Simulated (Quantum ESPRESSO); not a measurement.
## Collinear magnetic orders of SrMn2Ge2 with Quantum ESPRESSO

Aim: find out which collinear order of SrMn2Ge2 costs least.

Method: PBE; plane waves with GBRV 1.5 PBE potentials, no spin-orbit coupling, in Quantum ESPRESSO 7.5.

## Step 1: The starting structure

It takes space group I4/mmm (No. 139, tetragonal). Conventional cell: a = 4.082 Å, b = 4.082 Å, c = 11.529 Å, α = 90.00°, β = 90.00°, γ = 90.00°. Nearest to Sr lie 8 Ge at 3.27 Å and 8 Mn at 3.53 Å. Mn has 4 Ge at 2.44 Å and 4 Mn at 2.89 Å and 4 Sr at 3.53 Å nearest. Nearest to Ge lie 4 Mn at 2.44 Å and 1 Ge at 3.08 Å and 4 Sr at 3.27 Å. Farther neighbours are not listed.

The cell comes from Materials Project 2023-11-01, a database of computed structures, and need not be the stable phase.

## Step 2: Run 1, typed as ferro ++

The signs are those of the starting moments on the seeded atoms, the atoms that are given a moment.

pw.in

```
&CONTROL
  calculation = 'scf'
  prefix = 'pwscf'
  outdir = './tmp'
  pseudo_dir = './pseudo'
  disk_io = 'nowf'
/
&SYSTEM
  ibrav = 0
  nat = 5
  ntyp = 3
  ecutwfc = 40
  ecutrho = 280
  nbnd = 48
  occupations = 'smearing'
  smearing = 'fd'
  degauss = 0.00734986
  nspin = 2
  starting_magnetization(1) = 0
  starting_magnetization(2) = 0.2333
  starting_magnetization(3) = 0
/
&ELECTRONS
  conv_thr = 1d-08
  electron_maxstep = 150
  mixing_beta = 0.3
/
ATOMIC_SPECIES
Sr     87.6200 sr_pbe_v1.uspp.F.UPF
Mn     54.9380 mn_pbe_v1.5.uspp.F.UPF
Ge     72.6300 ge_pbe_v1.4.uspp.F.UPF
CELL_PARAMETERS angstrom
  -2.0408920000    2.0408920000    5.7645160000
   2.0408920000   -2.0408920000    5.7645160000
   2.0408920000    2.0408920000   -5.7645160000
ATOMIC_POSITIONS crystal
Sr      0.0000000000    0.0000000000    0.0000000000
Mn      0.7500000000    0.2500000000    0.5000000000
Mn      0.2500000000    0.7500000000    0.5000000000
Ge      0.6337630000    0.6337630000    0.0000000000
Ge      0.3662370000    0.3662370000    0.0000000000
K_POINTS automatic
10 10 10 0 0 0
```

Started as:

```console
$ OMP_NUM_THREADS=1 mpirun -n 4 pw.x -nk 4 -in pw.in > pw.out
```

Log:

```text
Program PWSCF v.7.5 starts

     Message from routine setup:
     using ibrav=0 with symmetry is DISCOURAGED, use correct ibrav instead

     K-points division:     npool     =       4
     Subspace diagonalization in iterative solution of the eigenvalue problem:

     G-vector sticks info
     --------------------
     sticks:   dense  smooth     PW     G-vecs:    dense   smooth      PW
     Sum        2651    1511    531                51243    22159    4635

     Using Slab Decomposition

     bravais-lattice index     =            0
     lattice parameter (alat)  =      12.1825  a.u.
     unit-cell volume          =     648.1261 (a.u.)^3
     number of atoms/cell      =            5
     number of atomic types    =            3
     number of electrons       =        68.00
     number of Kohn-Sham states=           48
     kinetic-energy cutoff     =      40.0000  Ry
     charge density cutoff     =     280.0000  Ry
     scf convergence threshold =      1.0E-08
     mixing beta               =       0.3000
     number of iterations used =            8  plain     mixing
     Exchange-correlation=  SLA  PW   PBX  PBC
                           (   1   4   3   4   0   0   0)

     celldm(1)=  12.182524  celldm(2)=   0.000000  celldm(3)=   0.000000
     celldm(4)=   0.000000  celldm(5)=   0.000000  celldm(6)=   0.000000

     crystal axes: (cart. coord. in units of alat)
               a(1) = (  -0.316579   0.316579   0.894179 )
               a(2) = (   0.316579  -0.316579   0.894179 )
               a(3) = (   0.316579   0.316579  -0.894179 )

     reciprocal axes: (cart. coord. in units 2 pi/alat)
               b(1) = ( -0.000000  1.579386  0.559172 )
               b(2) = (  1.579386 -0.000000  0.559172 )
               b(3) = (  1.579386  1.579386  0.000000 )

     PseudoPot. # 1 for Sr read from file:
     sr_pbe_v1.uspp.F.UPF
     Pseudo is Ultrasoft + core correction, Zval = 10.0
     Generated by new atomic code, or converted to UPF format
     Using radial grid of  883 points,  6 beta functions with:
                l(1) =   0
                l(2) =   0
                l(3) =   1
                l(4) =   1
                l(5) =   2
                l(6) =   2
     Q(r) pseudized with  6 coefficients,  rinner =    1.400   1.400   1.400
                                                       1.400   1.400

     PseudoPot. # 2 for Mn read from file:
     mn_pbe_v1.5.uspp.F.UPF
     Pseudo is Ultrasoft + core correction, Zval = 15.0
     Generated by new atomic code, or converted to UPF format
     Using radial grid of  859 points,  6 beta functions with:
                l(1) =   0
                l(2) =   0
                l(3) =   1
                l(4) =   1
                l(5) =   2
                l(6) =   2
     Q(r) pseudized with  8 coefficients,  rinner =    0.950   0.950   0.950
                                                       0.950   0.950

     PseudoPot. # 3 for Ge read from file:
     ge_pbe_v1.4.uspp.F.UPF
     Pseudo is Ultrasoft + core correction, Zval = 14.0
     Generated by new atomic code, or converted to UPF format
     Using radial grid of  873 points,  6 beta functions with:
                l(1) =   0
                l(2) =   0
                l(3) =   1
                l(4) =   1
                l(5) =   2
                l(6) =   2
     Q(r) pseudized with  8 coefficients,  rinner =    1.400   1.400   1.400
                                                       1.400   1.400

     atomic species   valence    mass     pseudopotential
     Sr               10.00    87.62000     Sr( 1.00)
     Mn               15.00    54.93800     Mn( 1.00)
     Ge               14.00    72.63000     Ge( 1.00)

     Starting magnetic structure
     atomic species   magnetization
     Sr              0.000
     Mn              0.233
     Ge              0.000

     16 Sym. Ops., with inversion, found

   Cartesian axes

     site n.     atom                  positions (alat units)
         1        Sr     tau(   1) = (   0.0000000   0.0000000   0.0000000  )
         2        Mn     tau(   2) = (   0.0000000   0.3165786   0.4470895  )
         3        Mn     tau(   3) = (   0.3165786   0.0000000   0.4470895  )
         4        Ge     tau(   4) = (  -0.0000000  -0.0000000   1.1333950  )
         5        Ge     tau(   5) = (  -0.0000000  -0.0000000   0.6549628  )

     number of k points=   102  Fermi-Dirac smearing, width (Ry)=  0.0073

     Number of k-points >= 100: set verbosity='high' to print them.

     Dense  grid:    51243 G-vectors     FFT dimensions: (  72,  72,  72)

     Smooth grid:    22159 G-vectors     FFT dimensions: (  50,  50,  50)

     Check: negative core charge=   -0.000027
     Generating pointlists ...
     new r_m :   0.2094 (alat units)  2.5509 (a.u.) for type    1
     new r_m :   0.1562 (alat units)  1.9032 (a.u.) for type    2
     new r_m :   0.1562 (alat units)  1.9032 (a.u.) for type    3

     Initial potential from superposition of free atoms

     starting charge      66.9644, renormalised to      68.0000

     negative rho (up, down):  3.225E-02 3.227E-02
     Starting wfcs are   57 randomized atomic wfcs

     Self-consistent Calculation

     iteration #  1     ecut=    40.00 Ry     beta= 0.30
     Davidson diagonalization with overlap
     ethr =  1.00E-02,  avg # of iterations =  2.9

     negative rho (up, down):  3.218E-02 3.223E-02

     total energy              =    -919.89849302 Ry
     estimated scf accuracy    <       0.80194413 Ry

     total magnetization       =     5.02 Bohr mag/cell
     absolute magnetization    =     5.72 Bohr mag/cell

     iteration #  2     ecut=    40.00 Ry     beta= 0.30
     Davidson diagonalization with overlap
     ethr =  1.18E-03,  avg # of iterations =  1.8

     negative rho (up, down):  3.224E-02 3.231E-02

     total energy              =    -919.91786225 Ry
     estimated scf accuracy    <       0.20670448 Ry

     total magnetization       =     5.06 Bohr mag/cell
     absolute magnetization    =     5.94 Bohr mag/cell

     iteration #  3     ecut=    40.00 Ry     beta= 0.30
     Davidson diagonalization with overlap
     ethr =  3.04E-04,  avg # of iterations =  3.0

     negative rho (up, down):  3.236E-02 3.244E-02

     total energy              =    -919.93488375 Ry
     estimated scf accuracy    <       0.32676850 Ry

     total magnetization       =     5.16 Bohr mag/cell
     absolute magnetization    =     5.92 Bohr mag/cell

     [... further iterations left out ...]

     iteration # 11     ecut=    40.00 Ry     beta= 0.30
     Davidson diagonalization with overlap
     ethr =  5.59E-09,  avg # of iterations =  2.9

     negative rho (up, down):  3.296E-02 3.304E-02

     total energy              =    -919.97279718 Ry
     estimated scf accuracy    <       0.00000160 Ry

     total magnetization       =     4.47 Bohr mag/cell
     absolute magnetization    =     5.44 Bohr mag/cell

     iteration # 12     ecut=    40.00 Ry     beta= 0.30
     Davidson diagonalization with overlap
     ethr =  2.36E-09,  avg # of iterations =  2.0

     negative rho (up, down):  3.296E-02 3.304E-02

     total energy              =    -919.97279736 Ry
     estimated scf accuracy    <       0.00000021 Ry

     total magnetization       =     4.47 Bohr mag/cell
     absolute magnetization    =     5.44 Bohr mag/cell

     iteration # 13     ecut=    40.00 Ry     beta= 0.30
     Davidson diagonalization with overlap
     ethr =  3.12E-10,  avg # of iterations =  3.2

     negative rho (up, down):  3.296E-02 3.304E-02

     total energy              =    -919.97279813 Ry
     estimated scf accuracy    <       0.00000009 Ry

     total magnetization       =     4.47 Bohr mag/cell
     absolute magnetization    =     5.43 Bohr mag/cell

     iteration # 14     ecut=    40.00 Ry     beta= 0.30
     Davidson diagonalization with overlap
     ethr =  1.33E-10,  avg # of iterations =  2.7

     negative rho (up, down):  3.295E-02 3.304E-02

     Magnetic moment per site  (integrated on atomic sphere of radius R)
     atom   1 (R=0.209)  charge=  8.3000  magn= -0.0371
     atom   2 (R=0.156)  charge= 13.1508  magn=  2.3203
     atom   3 (R=0.156)  charge= 13.1508  magn=  2.3203
     atom   4 (R=0.156)  charge= 11.8588  magn= -0.1004
     atom   5 (R=0.156)  charge= 11.8588  magn= -0.1004

     End of self-consistent calculation

     Number of k-points >= 100: set verbosity='high' to print the bands.

     the Fermi energy is    11.6024 ev

!    total energy              =    -919.97279831 Ry
     estimated scf accuracy    <          2.5E-09 Ry
     smearing contrib. (-TS)   =      -0.00727920 Ry
     internal energy E=F+TS    =    -919.96551911 Ry

     The total energy is F=E-TS. E is the sum of the following terms:
     one-electron contribution =    -576.79646672 Ry
     hartree contribution      =     332.08281970 Ry
     xc contribution           =    -188.16240975 Ry
     ewald contribution        =    -487.08946234 Ry

     total magnetization       =     4.47 Bohr mag/cell
     absolute magnetization    =     5.44 Bohr mag/cell

     convergence has been achieved in  14 iterations

=------------------------------------------------------------------------------=
   JOB DONE.
=------------------------------------------------------------------------------=
```

The job ended after 3.6 min (4 MPI ranks of Intel Xeon Platinum 8488C (Sapphire Rapids), shared host; peak memory 1.1 GiB).

Spin moment in the atom's sphere by atom:

```csv
atom,spin moment in the atom's sphere (μB)
Sr1,-0.04
Mn2,2.32
Mn3,2.32
Ge4,-0.10
Ge5,-0.10
```

Read from the output:

```
smearing term TS       : 0.09904 eV
magnetization          : 4.467 μB
absolute magnetization : 5.436 μB
final state            : ferromagnetic
```

[end of part 1 of 2]

[Logs and program files are shortened in this print: banners, set-up blocks, solver, clock and traceback lines can be left out without a mark of their own.]

[Logs are printed without paths, hosts, clocks, repeated set-up lines and the standing remarks that a program may print on its own settings, such as how far it seeks lower states.]

[Hosts, paths, dates, database ids (printed as entryN), source tags and the programs' standing remarks are cut or masked in the printed files.]

[Where a cell is said to come from a database of computed structures, the database is the Materials Project.]
